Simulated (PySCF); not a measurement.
Gas-phase reaction: GaOH + 2 HO₂ → Ga(OH)₃ + 2 O

Computed with PySCF and rigid-rotor harmonic-oscillator thermochemistry at 1 bar. † marks an energy on the PBE0/def2-TZVP geometry and frequencies; other levels use their own. 6-31G* has spherical d functions here. Open shells (unrestricted): HO₂ (multiplicity 2), O (multiplicity 3, electronic degeneracy 9); the rest are closed-shell singlets. Spin-orbit splitting is ignored; it lowers the true energy and changes the entropy of O. B3LYP is the form with VWN-RPA correlation. Ga: all electrons, no relativistic terms. GaOH, Ga(OH)₃: computed as isolated molecules; such fragments, hydroxides, amides, oligomers or adducts are transient or little studied in the gas. The harmonic model lacks anharmonicity and excited electronic states, which grow with temperature; levels with a mode under 35 cm⁻¹ are left out.

ΔH° and ΔS° at 298 K: B3LYP/def2-TZVP† -45 kJ, -65 J/K; HF/6-31G* -422 kJ, -67 J/K; PBE0/def2-QZVP† -69 kJ, -65 J/K; PBE0/def2-SVP† -57 kJ, -65 J/K; ωB97X-V/def2-TZVP† -76 kJ, -65 J/K.

Problem. With the heat capacities included, give log10 K (1 bar) at 1000, 1600, 1800, 2000, 2500 K from B3LYP/def2-TZVP†, HF/6-31G*, PBE0/def2-QZVP†, PBE0/def2-SVP†, ωB97X-V/def2-TZVP†.

Solution. 
```csv
T (K),B3LYP/def2-TZVP†,HF/6-31G*,PBE0/def2-QZVP†,PBE0/def2-SVP†,ωB97X-V/def2-TZVP†
1000,-0.3,19.3,1.0,0.4,1.4
1600,-0.6,11.6,0.2,-0.2,0.4
1800,-0.6,10.2,0.1,-0.3,0.3
2000,-0.6,9.1,0.0,-0.3,0.2
2500,-0.6,7.2,-0.1,-0.3,0.1
```
